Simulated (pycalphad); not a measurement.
Computed with pycalphad from the COST 507 light-alloy database (1999), at 1 atm. These are 1990s assessments: newer ones move some temperatures and phases. Amounts are mole fractions of atoms. Kinetics are ignored, which matters at the lower temperatures.

Question: Give the equilibrium state of Ce-14.88Al (at.%) at 760 K.

Answer: 
```
T = 760.00 K, P = 101325 Pa, N = 1 mol of atoms
G = -67169 J/mol, H = -650 J/mol, S = 87.52 J/(mol K)  (SER reference)
chemical potentials (J/mol): Ce -59942, Al -108508
phase             fraction      x(Ce)      x(Al)
AL_CEND3H           0.5952     0.7500     0.2500
FCC_A1              0.4048     1.0000   1.94e-10
```

Question: Give the equilibrium state of Ce-14.88Al (at.%) at 400 K.

Answer: AL_CEND3L, fraction 0.595, with 25.0 Al at.%; FCC_A1, fraction 0.405, with <0.01 Al at.%.

Database names, with the compositions (at.%) that they take in these runs: AL_CEND3H: Ce 75 Al 25; AL_CEND3L: Ce 75 Al 25. FCC_A1 is fcc.
